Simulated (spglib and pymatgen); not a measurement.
Space group Imma (No. 74); a = 5.7392 Å, b = 5.7528 Å, c = 8.4705 Å, α = β = γ = 90.00°

```csv
atom,site,symmetry,x,y,z
Li,4e,mm2,0.0000,0.2500,0.1311
Mn,4b,2/m..,0.0000,0.0000,0.5000
Ni,4d,.2/m.,0.2500,0.2500,0.7500
O,8i,.m.,0.2226,0.2500,0.5017
O,8h,m..,0.0000,0.0286,0.7291
```

In the conventional cell, repeated periodically, the Li atom at (0.0000, 0.2500, 0.1311) of the first cell is removed; no atom relaxes.

Task: Give the symmetry of the changed crystal and its independent sites.

Result: Orthorhombic, point group mm2 (order 4, from 8), Pearson symbol oP27. Geometry alone; nothing is said of energy. Sites in one of the equivalent settings:

Space group Pmm2 (No. 25); a = 5.7392 Å, b = 5.7528 Å, c = 8.4705 Å, α = 90.00°, β = 90.00°, γ = 90.00°

| atom | site | symmetry | x | y | z |
|---|---|---|---|---|---|
| Li | 1b | mm2 | 0.0000 | 0.5000 | 0.8689 |
| Li | 1d | mm2 | 0.5000 | 0.5000 | 0.6311 |
| Mn | 2h | m.. | 0.5000 | 0.2500 | 0.0000 |
| Ni | 2e | .m. | 0.7500 | 0.0000 | 0.7500 |
| O | 2e | .m. | 0.2226 | 0.0000 | 0.5017 |
| O | 2e | .m. | 0.2774 | 0.0000 | 0.9983 |
| O | 2g | m.. | 0.0000 | 0.2214 | 0.7291 |
| O | 2h | m.. | 0.5000 | 0.2214 | 0.7709 |
| Li | 1c | mm2 | 0.5000 | 0.0000 | 0.3689 |
| Mn | 2g | m.. | 0.0000 | 0.2500 | 0.5000 |
| Ni | 2f | .m. | 0.2500 | 0.5000 | 0.2500 |
| O | 2f | .m. | 0.2774 | 0.5000 | 0.0017 |
| O | 2f | .m. | 0.2226 | 0.5000 | 0.4983 |
| O | 2h | m.. | 0.5000 | 0.2786 | 0.2291 |
| O | 2g | m.. | 0.0000 | 0.2786 | 0.2709 |

Coordinates from mp-756366 of the Materials Project (computed, not measured). Worked out with spglib and pymatgen to 0.01 Å.
